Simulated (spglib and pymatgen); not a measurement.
## NaEr(PS₃)₂ in P-1

Space group P-1 (No. 2); a = 6.9997 Å, b = 7.1835 Å, c = 9.1767 Å, α = 86.55°, β = 87.95°, γ = 87.72°

```tsv
atom	site	symmetry	x	y	z
Na	2i	1	0.4717	0.3972	0.2790
Er	2i	1	0.0216	0.8820	0.2523
P	2i	1	0.6495	0.0382	0.0272
P	2i	1	0.0652	0.6070	0.5649
S	2i	1	0.1278	0.4756	0.7590
S	2i	1	0.1653	0.1629	0.0495
S	2i	1	0.2904	0.7016	0.4388
S	2i	1	0.1408	0.1814	0.4381
S	2i	1	0.6522	0.0326	0.2489
S	2i	1	0.2990	0.7122	0.0758
```

Expand the sites to the full conventional cell.

20 atoms, in fractional coordinates:

| atom | x | y | z |
|---|---|---|---|
| Na | 0.4717 | 0.3972 | 0.2790 |
| Na | 0.5283 | 0.6028 | 0.7210 |
| Er | 0.0216 | 0.8820 | 0.2523 |
| Er | 0.9784 | 0.1180 | 0.7477 |
| P | 0.3505 | 0.9618 | 0.9728 |
| P | 0.6495 | 0.0382 | 0.0272 |
| P | 0.0652 | 0.6070 | 0.5649 |
| P | 0.9348 | 0.3930 | 0.4351 |
| S | 0.1278 | 0.4756 | 0.7590 |
| S | 0.8722 | 0.5244 | 0.2410 |
| S | 0.1653 | 0.1629 | 0.0495 |
| S | 0.8347 | 0.8371 | 0.9505 |
| S | 0.2904 | 0.7016 | 0.4388 |
| S | 0.7096 | 0.2984 | 0.5612 |
| S | 0.1408 | 0.1814 | 0.4381 |
| S | 0.8592 | 0.8186 | 0.5619 |
| S | 0.3478 | 0.9674 | 0.7511 |
| S | 0.6522 | 0.0326 | 0.2489 |
| S | 0.2990 | 0.7122 | 0.0758 |
| S | 0.7010 | 0.2878 | 0.9242 |

The structure is the DFT-relaxed one (GGA, GGA+U or r2SCAN) of Materials Project entry mp-12384. Worked out with spglib and pymatgen to 0.01 Å.
